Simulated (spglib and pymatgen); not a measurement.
```yaml
crystal:
  lattice:
    - [7.23921, -2.87141, 0.00000]
    - [7.23921, 2.87141, 0.00000]
    - [-1.20020, 0.00000, 4.83844]
  atoms:
    - { symbol: Na, position: [0.23510, 0.23510, 0.28430] }
    - { symbol: Na, position: [0.76490, 0.76490, 0.71570] }
    - { symbol: Ni, position: [0.00000, 0.00000, 0.00000] }
    - { symbol: Ni, position: [0.73180, 0.26820, 0.50000] }
    - { symbol: Ni, position: [0.26820, 0.73180, 0.50000] }
    - { symbol: H, position: [0.14020, 0.14020, 0.75240] }
    - { symbol: H, position: [0.85980, 0.85980, 0.24760] }
    - { symbol: P, position: [0.37620, 0.37620, 0.90380] }
    - { symbol: P, position: [0.62380, 0.62380, 0.09620] }
    - { symbol: O, position: [0.59290, 0.59290, 0.77110] }
    - { symbol: O, position: [0.40710, 0.40710, 0.22890] }
    - { symbol: O, position: [0.81210, 0.36150, 0.21730] }
    - { symbol: O, position: [0.18790, 0.63850, 0.78270] }
    - { symbol: O, position: [0.63850, 0.18790, 0.78270] }
    - { symbol: O, position: [0.36150, 0.81210, 0.21730] }
    - { symbol: O, position: [0.07050, 0.07050, 0.71100] }
    - { symbol: O, position: [0.92950, 0.92950, 0.28900] }
    - { symbol: O, position: [0.26680, 0.26680, 0.80940] }
    - { symbol: O, position: [0.73320, 0.73320, 0.19060] }
```

**Question.** Give the reciprocal lattice vectors (with 2π) and the volume of the Brillouin zone.

**Answer.** rows in 1/Å:
```
 0.4340  -1.0941   0.1076
 0.4340   1.0941   0.1076
 0.0000   0.0000   1.2986
```

Zone volume 1.233 Å⁻³.

**Question.** How many irreducible k-points remain of a Γ-centred 4×4×6 mesh, with time reversal?

**Answer.** 34 of 96.

The structure is the DFT-relaxed one (GGA, GGA+U or r2SCAN) of Materials Project entry mp-1190479. By spglib and pymatgen, symprec 0.01 Å.
